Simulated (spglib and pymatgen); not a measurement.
## Pr3Sn5 in Cmcm

```cif
data_Pr12Sn20
_chemical_formula_sum 'Pr12 Sn20'
_space_group_name_H-M_alt 'Cmcm'
_space_group_IT_number 63
_space_group_name_Hall '-C 2c 2'
_cell_length_a 10.35942
_cell_length_b 8.24726
_cell_length_c 10.64966
_cell_angle_alpha 90.000
_cell_angle_beta 90.000
_cell_angle_gamma 90.000
loop_
_atom_site_label
_atom_site_type_symbol
_atom_site_symmetry_multiplicity
_atom_site_Wyckoff_symbol
_atom_site_fract_x
_atom_site_fract_y
_atom_site_fract_z
_atom_site_occupancy
Pr1 Pr 4 c 0.00000 0.36334 0.25000 1
Pr2 Pr 8 e 0.20072 0.00000 0.00000 1
Sn1 Sn 4 c 0.00000 0.02727 0.75000 1
Sn2 Sn 8 f 0.00000 0.67738 0.04875 1
Sn3 Sn 8 g 0.28940 0.21694 0.25000 1
```

Task: Decompose the zone-centre vibrations into irreducible representations and say which are IR or Raman active.

Result: Point group mmm, 16 atoms in the primitive cell, 48 modes. Γ = 7Ag + 7B1g + 4B2g + 6B3g + 3Au + 7B1u + 8B2u + 6B3u. Acoustic: B1u + B2u + B3u. IR active: 6B1u + 7B2u + 5B3u. Raman active: 7Ag + 7B1g + 4B2g + 6B3g. Silent: 3Au. (Labels as in phonopy's character tables, standard setting.)

The structure is the DFT-relaxed one (GGA, GGA+U or r2SCAN) of Materials Project entry mp-1190005. Worked out with spglib and pymatgen to 0.01 Å.
